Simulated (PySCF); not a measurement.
Gas-phase reaction: InCH3 + CH3NH2 → In(CH3)2NH2

Method: PySCF energies plus ideal-gas RRHO corrections (1 bar). † marks an energy on the PBE0/def2-TZVP geometry and frequencies; other levels use their own. MP2 freezes the core. All species are closed-shell singlets. B3LYP is the form with VWN-RPA correlation. In: scalar-relativistic def2 core potential, no spin-orbit coupling. InCH3, In(CH3)2NH2: computed as isolated molecules; such fragments, hydroxides, amides, oligomers or adducts are transient or little studied in the gas. MP2 isn't extrapolated to the basis-set limit.

```csv
level,"ΔH°(298 K), kJ"
B3LYP/def2-TZVP†,-46
BLYP/def2-TZVP†,-38
HF/def2-TZVP†,-40
MP2/def2-TZVPP†,___
PBE/def2-SVP,___
PBE/def2-TZVP†,___
PBE0/def2-SVP†,___
ωB97M-V/def2-TZVP†,-82
```

Q: Some entries are withheld; supply them.

A: 
- MP2/def2-TZVPP†, ΔH°(298 K), kJ: -93
- PBE/def2-SVP, ΔH°(298 K), kJ: -48
- PBE/def2-TZVP†, ΔH°(298 K), kJ: -63
- PBE0/def2-SVP†, ΔH°(298 K), kJ: -51
